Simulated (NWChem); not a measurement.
```
              SMILES   formula  geometry optimised at
-  -----------------  --------  ---------------------
A  [F][In]([Cl])[Br]   InBrClF          PBE0/def2-SVP
B          F[SiH2]OC   CH5FOSi          PBE0/def2-SVP
C         CO[SiH2]Cl  CH5ClOSi          PBE0/def2-SVP
D          I[SiH2]OC   CH5IOSi          PBE0/def2-SVP
```

Task: Rank by lowest singlet excitation energy, lowest first, as NWChem gives it at PBE/def2-SVPD, TDA; def2 core potentials past Kr. Flexible species stand in one conformer each, which need not be the lowest.

Result: A (3.87 eV), D (5.36 eV), C (6.67 eV), B (7.00 eV)
